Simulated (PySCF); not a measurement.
Ligand exchange on a metal centre used in film growth or etching (Zr Cl-OH). Gas-phase values, no solvent. One relaxed conformer stands for each flexible species; it need not be the lowest.

All values below come from PySCF with B3LYP-D3(BJ)/def2-TZVP // PBE-D3(BJ)/def2-SVP. All candidates: neutral, multiplicity 1. B3LYP has the VWN-RPA correlation part, as in Gaussian. 

| Item | Value |
|---|---|
| HOMO–LUMO gap | 7.73 eV |
| LUMO | -0.54 eV |
| HOMO | -8.27 eV |

Q: Name which member has these values.
A) [Zr(Cl)(OH)3]
B) [Zr(Cl)3(OH)]
C) [Zr(OH)4]
D) [Zr(Cl)2(OH)2]

A: A, [Zr(Cl)(OH)3]. The others give [Zr(OH)4]: 7.89 eV, -0.29 eV, -8.17 eV; [Zr(Cl)3(OH)]: 6.74 eV, -2.28 eV, -9.02 eV; [Zr(Cl)2(OH)2]: 7.06 eV, -1.59 eV, -8.64 eV
